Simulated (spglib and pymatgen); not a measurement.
```cif
data_Bi4Cl24Na4Rb8
_chemical_formula_sum 'Rb8 Na4 Bi4 Cl24'
_space_group_name_H-M_alt 'Fm-3m'
_space_group_IT_number 225
_space_group_name_Hall '-F 4 2 3'
_cell_length_a 10.95205
_cell_length_b 10.95205
_cell_length_c 10.95205
_cell_angle_alpha 90.000
_cell_angle_beta 90.000
_cell_angle_gamma 90.000
loop_
_atom_site_label
_atom_site_type_symbol
_atom_site_symmetry_multiplicity
_atom_site_Wyckoff_symbol
_atom_site_fract_x
_atom_site_fract_y
_atom_site_fract_z
_atom_site_occupancy
Rb1 Rb 8 c 0.25000 0.25000 0.25000 1
Na1 Na 4 b 0.50000 0.50000 0.50000 1
Bi1 Bi 4 a 0.00000 0.00000 0.00000 1
Cl1 Cl 24 e 0.00000 0.00000 0.24776 1
```

Problem. Describe the stacking of atomic layers parallel to (211) and the surface mesh of an ideal cut.

Solution. Surface mesh 7.744 Å × 18.970 Å, angle 90.0°, area 146.90 Å². The stacking repeats (up to a lateral shift) every 2.236 Å. Layers (atoms within 0.1 Å grouped), per mesh:

```
layer  height (Å)          atoms  formal charge  gap to next (Å)
-----  ----------  -------------  -------------  ---------------
1            0.01            Cl4             -4             1.12
2            1.13  Cl2 Rb2 Na Bi             +4             1.12
```

With formal charges Rb +1, Na +1, Bi +3, Cl -1: every repeat unit of whole layers carries a dipole, Tasker type III (polar); the ideal cut needs charge compensation.

Structure: Materials Project mp-989520, relaxed with DFT. Worked out with spglib and pymatgen to 0.01 Å.
